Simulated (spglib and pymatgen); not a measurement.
Space group P4/nmm, origin choice 1 (No. 129); a = b = 4.3468 Å, c = 9.8689 Å, α = β = γ = 90.00°

```json
[
 {"atom": "La", "site": "2c", "symmetry": "4mm", "x": "0.0000", "y": "0.5000", "z": "0.2543"},
 {"atom": "As", "site": "2b", "symmetry": "-4m2", "x": "0.5000", "y": "0.5000", "z": "0.5000"},
 {"atom": "As", "site": "2c", "symmetry": "4mm", "x": "0.5000", "y": "0.0000", "z": "0.1343"},
 {"atom": "Rh", "site": "2a", "symmetry": "-4m2", "x": "0.0000", "y": "0.0000", "z": "0.0000"},
 {"atom": "Rh", "site": "2c", "symmetry": "4mm", "x": "0.5000", "y": "0.0000", "z": "0.3839"}
]
```

**Question.** Decompose the zone-centre vibrations into irreducible representations and say which are IR or Raman active.

**Answer.** Point group 4/mmm, 10 atoms in the primitive cell, 30 modes. Γ = 3A1g + 2B1g + 5Eg + 5A2u + 5Eu. Acoustic: A2u + Eu. IR active: 4A2u + 4Eu. Raman active: 3A1g + 2B1g + 5Eg. Silent: none. (Labels as in phonopy's character tables, standard setting.)

**Question.** State what symmetry allows for the dielectric, piezoelectric and elastic tensors.

**Answer.** 
| Item | Value |
|---|---|
| Point group | 4/mmm |
| Centre of inversion | yes |
| Chiral (Sohncke) group | no |
| Spontaneous polarisation | forbidden |
| Dielectric tensor | 2 independent; non-zero ε11, ε22, ε33 |
| Piezoelectric tensor | all zero |
| Elastic tensor | 6 independent; non-zero C11, C12, C13, C22, C23, C33, C44, C55, C66 |

(Cartesian frame: a along x, b in the xy plane; Voigt indices.)

The structure is the DFT-relaxed one (GGA, GGA+U or r2SCAN) of Materials Project entry mp-1079347. By spglib and pymatgen, symprec 0.01 Å.
